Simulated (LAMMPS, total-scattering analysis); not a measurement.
# fcc Al: Uiso of Al against temperature

Simulated by classical molecular dynamics (LAMMPS) with the Finnis-Sinclair Al potential (Mendelev, file Al_mm.eam.fs of the LAMMPS distribution); 500 atoms, zero pressure, classical nuclei. Uiso is the variance of an atom's position about its mean, per direction. An empirical potential describes the real material only near what it was fitted to; melting points and liquid densities can be off by several percent.

| T (K) | Uiso of Al (Å²) |
| --- | --- |
| 100 | 0.0032 |
| 300 | ? |
| 470 | 0.0164 |
| 610 | 0.0226 |
| 750 | 0.0314 |

**Task.** Fit U/T against T with a straight line, read an effective Debye temperature from it, and predict the withheld row.

U/T in 10⁻⁵ Å²/K: 3.200 at 100 K, 3.489 at 470 K, 3.705 at 610 K, 4.187 at 750 K. The means are 482.5 K and 3.645; Σ(x − x̄)(y − ȳ) = 324.8 and Σ(x − x̄)² = 2.3428e+05, so the slope is 1.386e-03 per K and the intercept 2.976.

The intercept is the harmonic part: U = 3ħ²T/(M k θ²) with 3ħ²/(k u Å²) = 145.5 K and M = 26.98 u gives θ = √(145.5/(26.98 × 2.976×10⁻⁵)) = 426 K, an effective value for this element. The slope is the anharmonic part, expansion included: by 750 K it adds 35 % to U.

At 300 K, U = 300 × (2.976 + 0.416)×10⁻⁵ = 0.0102 Å²; the run gave 0.0098, a miss of +4.1 %.

Measured cost of a run of the study that this comes from (LAMMPS, dynamics of 58013 steps in all, Al, 500 atoms): 56 s on 1 thread of Arm Neoverse V1, shared host.
